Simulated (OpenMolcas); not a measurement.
System: the free ion Dy2+, within its 4f10 configuration.

Total charge +2.

Q: Write the OpenMolcas input for a CASSCF on the 4f orbitals of Dy, averaged over all states of the highest spin that this space holds, in ANO-R2 with RICD, no symmetry, and integrals for a later spin-orbit step. Starting orbitals come from a file.

A: Dy2+ has 10 active electrons in 7 orbitals; the highest spin is the quintet, with 35 states.

```
&GATEWAY
Coord
1
Angstrom
Dy     0.000000     0.000000     0.000000
Basis = ANO-R2
Group = NoSym
NoMove
RICD
AMFI
AngMom = 0.0 0.0 0.0
&SEWARD
* start.h5: active orbitals start as Dy1 4f, inactive ones as the lowest guess orbitals orthogonal to them
&RASSCF
FileOrb = start.h5
Spin = 5
NActEl = 10 0 0
Inactive = 27
RAS2 = 7
CIRoot = 35 35 1
Iter = 200 100
OrbListing = nothing
PrWf = 0.1
```

This input converged in 11 iterations.
